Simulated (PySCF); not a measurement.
Gas-phase reaction: Si(OH)₄ = SiO₂ + 2 H₂O

Computed with PySCF and rigid-rotor harmonic-oscillator thermochemistry at 1 bar. † marks an energy on the PBE0/def2-TZVP geometry and frequencies; other levels use their own. MP2 freezes the core. 6-31G* has spherical d functions here. All species are closed-shell singlets. B3LYP is the form with VWN-RPA correlation. MP2 isn't extrapolated to the basis-set limit.

| level | ΔH°(298 K), kJ |
|---|---|
| B3LYP/6-31G* | ___ |
| BLYP/def2-TZVP† | 494 |
| HF/def2-TZVP† | 653 |
| MP2/def2-TZVPP† | 566 |
| PBE0/def2-TZVP | ___ |
| ωB97X-V/def2-TZVP† | ___ |

Fill in the missing entries.


- B3LYP/6-31G*, ΔH°(298 K), kJ: 573
- PBE0/def2-TZVP, ΔH°(298 K), kJ: 590
- ωB97X-V/def2-TZVP†, ΔH°(298 K), kJ: 605
